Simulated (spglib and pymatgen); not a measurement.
**Eu(POs)2: a form to analyse**

Eu(POs)₂: tetragonal, a = 4.0572 Å, b = 4.0572 Å, c = 10.8335 Å, α = 90.00°, β = 90.00°, γ = 90.00°.

Question: Compute d for (322) and (3 -2 0) and their interplanar angle.

Answer: d(322) = 1.102 Å, d(3 -2 0) = 1.125 Å, angle between normals 67.9°; both lie in the zone [2 3 -6].

Question: Compute d for (3 0 -1) and (3 -1 1) and their interplanar angle.

Answer: d(3 0 -1) = 1.342 Å, d(3 -1 1) = 1.274 Å, angle between normals 23.0°; both lie in the zone [-1 -6 -3].

Question: Give the spacings of the planes (-1 0 2) and (101) and the angle between them.

Answer: d(-1 0 2) = 3.247 Å, d(101) = 3.800 Å, angle between normals 122.6°; both lie in the zone [010].

Coordinates from mp-20802 of the Materials Project (computed, not measured). Worked out with spglib and pymatgen to 0.01 Å.
